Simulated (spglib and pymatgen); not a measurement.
**La2AlGe3 in Imm2**

Space group Imm2 (No. 44); a = 4.3271 Å, b = 4.4561 Å, c = 14.9747 Å, α = 90.00°, β = 90.00°, γ = 90.00°

```json
[
 {"atom": "La", "site": "2a", "symmetry": "mm2", "x": "0.0000", "y": "0.0000", "z": "0.3784"},
 {"atom": "La", "site": "2b", "symmetry": "mm2", "x": "0.5000", "y": "0.0000", "z": "0.1219"},
 {"atom": "Al", "site": "2b", "symmetry": "mm2", "x": "0.0000", "y": "0.5000", "z": "0.2081"},
 {"atom": "Ge", "site": "2a", "symmetry": "mm2", "x": "0.0000", "y": "0.0000", "z": "0.9591"},
 {"atom": "Ge", "site": "2a", "symmetry": "mm2", "x": "0.0000", "y": "0.0000", "z": "0.7905"},
 {"atom": "Ge", "site": "2b", "symmetry": "mm2", "x": "0.0000", "y": "0.5000", "z": "0.0420"}
]
```

In the conventional cell, repeated periodically, the Ge atom at (0.0000, 0.0000, 0.7905) of the first cell is replaced by Sc; no atom relaxes.

Give the symmetry of the changed crystal and its independent sites.

Orthorhombic, point group mm2 (order 4, from 4), Pearson symbol oP12. (No energy is implied.) Sites in one of the equivalent settings:

Space group Pmm2 (No. 25); a = 4.3271 Å, b = 4.4561 Å, c = 14.9747 Å, α = β = γ = 90.00°

```tsv
atom	site	symmetry	x	y	z
La	1a	mm2	0.0000	0.0000	0.3784
La	1c	mm2	0.5000	0.0000	0.1219
Al	1b	mm2	0.0000	0.5000	0.2081
Ge	1d	mm2	0.5000	0.5000	0.4591
Ge	1d	mm2	0.5000	0.5000	0.2905
Ge	1b	mm2	0.0000	0.5000	0.0420
La	1d	mm2	0.5000	0.5000	0.8784
La	1b	mm2	0.0000	0.5000	0.6219
Al	1c	mm2	0.5000	0.0000	0.7081
Ge	1a	mm2	0.0000	0.0000	0.9591
Sc	1a	mm2	0.0000	0.0000	0.7905
Ge	1c	mm2	0.5000	0.0000	0.5420
```

Coordinates from mp-1223261 of the Materials Project (computed, not measured). (spglib and pymatgen; tolerance 0.01 Å.)
